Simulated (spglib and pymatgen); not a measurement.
Consider the following.

```
CELL_PARAMETERS angstrom
      9.09302     0.00000     0.00000
      0.00000    10.53288     0.00000
      0.00000     0.00000    13.47567
ATOMIC_POSITIONS crystal
  Rb 0.91165 0.02004 0.67122
  Rb 0.08835 0.97996 0.32878
  Rb 0.58835 0.97996 0.17122
  Rb 0.41165 0.02004 0.82878
  Rb 0.41165 0.47996 0.82878
  Rb 0.58835 0.52004 0.17122
  Rb 0.08835 0.52004 0.32878
  Rb 0.91165 0.47996 0.67122
  Rb 0.58728 0.75000 0.45428
  Rb 0.41272 0.25000 0.54572
  Rb 0.91272 0.25000 0.95428
  Rb 0.08728 0.75000 0.04572
  Zn 0.69053 0.75000 0.89155
  Zn 0.30947 0.25000 0.10845
  Zn 0.80947 0.25000 0.39155
  Zn 0.19053 0.75000 0.60845
  Br 0.66094 0.25000 0.73480
  Br 0.33906 0.75000 0.26520
  Br 0.83906 0.75000 0.23480
  Br 0.16094 0.25000 0.76520
  Br 0.31459 0.55745 0.56443
  Br 0.68541 0.44255 0.43557
  Br 0.18541 0.44255 0.06443
  Br 0.81459 0.55745 0.93557
  Br 0.81459 0.94255 0.93557
  Br 0.18541 0.05745 0.06443
  Br 0.68541 0.05745 0.43557
  Br 0.31459 0.94255 0.56443
  Br 0.86531 0.25000 0.21745
  Br 0.13469 0.75000 0.78255
  Br 0.63469 0.75000 0.71745
  Br 0.36531 0.25000 0.28255
  Br 0.53570 0.25000 0.01303
  Br 0.46430 0.75000 0.98697
  Br 0.96430 0.75000 0.51303
  Br 0.03570 0.25000 0.48697
```

Task: Reduce this cell to its standard setting and name the space group.

Result: Orthorhombic, point group mmm, Pearson symbol oP36; the primitive cell holds 36 atoms. Sites, in one of the equivalent choices of origin:

Space group Pnma (No. 62); a = 9.093 Å, b = 10.533 Å, c = 13.476 Å, α = β = γ = 90.00°

```
atom  site  symmetry       x       y       z
----  ----  --------  ------  ------  ------
Rb      8d         1  0.0884  0.5200  0.3288
Rb      4c       .m.  0.0873  0.7500  0.0457
Zn      4c       .m.  0.3095  0.2500  0.1085
Br      4c       .m.  0.1609  0.2500  0.7652
Br      8d         1  0.1854  0.0575  0.0644
Br      4c       .m.  0.3653  0.2500  0.2826
Br      4c       .m.  0.0357  0.2500  0.4870
```

Coordinates from mp-505001 of the Materials Project (computed, not measured). Analysis: spglib and pymatgen, 0.01 Å.
